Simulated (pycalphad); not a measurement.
# Phase fractions of Sn-10.69Al (wt.%)

All values are pycalphad results on the COST 507 light-alloy database (1999) (1 atm), not direct measurements. These are 1990s assessments: newer ones move some temperatures and phases. Phase fractions are per mole of atoms.

```json
[
 {"T (°C)": "577", "liquid": "1.000", "fcc": "-", "bct (Sn)": "-"},
 {"T (°C)": "527", "liquid": "0.980", "fcc": "0.020", "bct (Sn)": "-"},
 {"T (°C)": "477", "liquid": "0.841", "fcc": "0.159", "bct (Sn)": "-"},
 {"T (°C)": "427", "liquid": "0.768", "fcc": "0.232", "bct (Sn)": "-"},
 {"T (°C)": "377", "liquid": "0.724", "fcc": "0.276", "bct (Sn)": "-"},
 {"T (°C)": "327", "liquid": "0.696", "fcc": "0.304", "bct (Sn)": "-"},
 {"T (°C)": "277", "liquid": "0.679", "fcc": "0.321", "bct (Sn)": "-"},
 {"T (°C)": "227", "liquid": "-", "fcc": "0.339", "bct (Sn)": "0.661"},
 {"T (°C)": "177", "liquid": "-", "fcc": "0.342", "bct (Sn)": "0.658"},
 {"T (°C)": "127", "liquid": "-", "fcc": "0.344", "bct (Sn)": "0.656"},
 {"T (°C)": "77", "liquid": "-", "fcc": "0.344", "bct (Sn)": "0.656"}
]
```
